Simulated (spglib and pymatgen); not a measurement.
Space group P6₃/mcm (No. 193); a = 9.660 Å, b = 9.660 Å, c = 7.154 Å, α = 90.00°, β = 90.00°, γ = 120.00°

| atom | site | symmetry | x | y | z |
|---|---|---|---|---|---|
| La | 6g | m2m | 0.2435 | 0.2435 | 0.2500 |
| La | 4d | 3.2 | 0.3333 | 0.6667 | 0.0000 |
| Pb | 6g | m2m | 0.6050 | 0.6050 | 0.2500 |
| S | 2b | -3.m | 0.0000 | 0.0000 | 0.0000 |

Task: List the strongest reflections for Cu Kα radiation (λ = 1.54184 Å).

Result: Simulated powder pattern, Cu Kα, λ = 1.54184 Å (kinematic, ideal powder, no thermal factors, no anomalous dispersion; the 30 strongest lines at most, above 1 %, up to 2θ = 90°):

```csv
2θ (°),I/Imax (%),hkl
22.21,14,(1 1 -2 1)
24.89,25,(0002)
28.22,16,(2 1 -3 0)
30.92,100,(2 1 -3 1)
31.11,82,(1 1 -2 2)
32.10,46,(3 0 -3 0)
32.95,11,(2 0 -2 2)
38.81,5.5,(3 1 -4 0)
39.38,11,(2 2 -4 1)
40.89,25,(3 1 -4 1)
45.31,16,(2 2 -4 2)
47.77,30,(2 1 -3 3)
49.15,7.1,(3 2 -5 1)
50.55,5.1,(4 0 -4 2)
51.07,12,(0004)
54.24,7.3,(3 2 -5 2)
54.87,8.5,(5 0 -5 0)
55.24,11,(3 1 -4 3)
56.60,4.7,(4 1 -5 2)
58.37,7.3,(4 2 -6 0)
58.78,7.7,(3 3 -6 1)
59.92,9.0,(4 2 -6 1)
61.15,21,(5 0 -5 2)
61.60,14,(3 0 -3 4)
71.61,5.4,(4 2 -6 3)
72.51,8.9,(2 1 -3 5)
78.24,6.2,(5 0 -5 4)
81.21,5.8,(4 2 -6 4)
83.52,5.2,(1 1 -2 6)
85.70,10,(5 3 -8 2)+(7 0 -7 2)
```

The structure is the DFT-relaxed one (GGA, GGA+U or r2SCAN) of Materials Project entry mp-1188606. (spglib and pymatgen; tolerance 0.01 Å.)
